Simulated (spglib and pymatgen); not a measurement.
# Ba(AlCl₄)₂ in P2/c

Space group P2/c (No. 13); a = 7.9120 Å, b = 7.1736 Å, c = 12.6057 Å, α = 90.00°, β = 101.15°, γ = 90.00°

```tsv
atom	site	symmetry	x	y	z
Ba	2f	2	0.5000	0.1491	0.7500
Al	4g	1	0.2982	0.2742	0.0578
Cl	4g	1	0.5677	0.2057	0.1017
Cl	4g	1	0.2199	0.7194	0.3853
Cl	4g	1	0.1635	0.0605	0.1267
Cl	4g	1	0.2479	0.5418	0.1203
```

Generate every atomic position in the conventional cell.

22 atoms, in fractional coordinates:

```tsv
atom	x	y	z
Ba	0.5000	0.1491	0.7500
Ba	0.5000	0.8509	0.2500
Al	0.2982	0.2742	0.0578
Al	0.2982	0.7258	0.5578
Al	0.7018	0.2742	0.4422
Al	0.7018	0.7258	0.9422
Cl	0.4323	0.2057	0.3983
Cl	0.4323	0.7943	0.8983
Cl	0.5677	0.2057	0.1017
Cl	0.5677	0.7943	0.6017
Cl	0.2199	0.2806	0.8853
Cl	0.2199	0.7194	0.3853
Cl	0.7801	0.2806	0.6147
Cl	0.7801	0.7194	0.1147
Cl	0.1635	0.0605	0.1267
Cl	0.1635	0.9395	0.6267
Cl	0.8365	0.0605	0.3733
Cl	0.8365	0.9395	0.8733
Cl	0.2479	0.4582	0.6203
Cl	0.2479	0.5418	0.1203
Cl	0.7521	0.4582	0.8797
Cl	0.7521	0.5418	0.3797
```

Coordinates from mp-30023 of the Materials Project (computed, not measured). (spglib and pymatgen; tolerance 0.01 Å.)
